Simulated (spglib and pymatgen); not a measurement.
Cs₂TlSbI₆: a form to analyse

```
CELL_PARAMETERS angstrom
      0.00000     6.36039     6.36039
      6.36039     0.00000     6.36039
      6.36039     6.36039     0.00000
ATOMIC_POSITIONS crystal
  Cs 0.75000 0.75000 0.75000
  Cs 0.25000 0.25000 0.25000
  Tl 0.50000 0.50000 0.50000
  Sb 0.00000 0.00000 0.00000
  I  0.76143 0.23857 0.23857
  I  0.23857 0.76143 0.76143
  I  0.23857 0.76143 0.23857
  I  0.76143 0.23857 0.76143
  I  0.23857 0.23857 0.76143
  I  0.76143 0.76143 0.23857
```

Problem. Compute the reciprocal basis b1, b2, b3 (a_i·b_j = 2π δ_ij).

Solution. rows in 1/Å:
```
-0.4939   0.4939   0.4939
 0.4939  -0.4939   0.4939
 0.4939   0.4939  -0.4939
```

Zone volume 0.4820 Å⁻³.

Problem. How many irreducible k-points remain of a Γ-centred 4×4×4 mesh, with time reversal?

Solution. 8 of 64.

Structure: Materials Project mp-1112105, relaxed with DFT. Analysis: spglib and pymatgen, 0.01 Å.
